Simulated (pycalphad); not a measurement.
CALPHAD calculation (pycalphad, COST 507 light-alloy database (1999)), 1 atm. The data set is of 1999 and partly superseded. Diffusion is slow at the low end, where real alloys seldom reach equilibrium.

### Question
How does the equilibrium phase assembly of Mn-33.36Fe (wt.%) change on cooling from 1777 °C to 227 °C?

### Answer
| T (°C) | phases above | phases below |
|---|---|---|
| 1273.3 | LIQUID | FCC_A1 + LIQUID |
| 1264.2 | FCC_A1 + LIQUID | FCC_A1 |
| 920.7 | FCC_A1 | CUB_A13 + FCC_A1 |
| 700.0 | CUB_A13 + FCC_A1 | CBCC_A12 + FCC_A1 |
| 588.3 | CBCC_A12 + FCC_A1 | CBCC_A12 |
| 231.8 | CBCC_A12 | BCC_A2 + CBCC_A12 |
Changes were sought between steps of 50 K, so a narrower field can be missed.

FCC_A1 is fcc; BCC_A2 is bcc; CBCC_A12 is α-Mn; CUB_A13 is β-Mn.
